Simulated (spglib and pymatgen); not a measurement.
Film: Tl2SiHgSe4, I-42m (No. 121), a = b = 8.1901 Å, c = 6.8687 Å, α = β = γ = 90.00°.

Substrate: AlN, P6₃mc (No. 186), a = b = 3.1286 Å, c = 5.0170 Å, α = β = 90.00°, γ = 120.00°; face (100).

Question: Find a small coincidence cell for low-index faces of Tl2SiHgSe4 on AlN (100), and its misfit.

Answer: Several could match; the one computed here: lattice matching after Zur and McGill, cells up to 250 Å², about 3 % in length and 1 % in angle, strain as put on the film; geometry alone, chemistry at the interface ignored.

```csv
film face,film meshes,substrate meshes,area (Å²),side 1 (Å),side 2 (Å),angle (°),strain 1 (%),strain 2 (%)
(001),none,–,–,–,–,–,–,–
(100),2,7,109.9,10.51,10.64,79.2,-1.7,-0.4
(110),6,15,235.4,13.48,17.74,79.9,+0.1,-1.3
(101),4,11,172.7,10.51,16.43,89.5,-1.7,+0.3
```

AlN: Structure: Materials Project mp-661, relaxed with DFT.

Structure: Materials Project mp-1079426, relaxed with DFT. By spglib and pymatgen, symprec 0.01 Å.
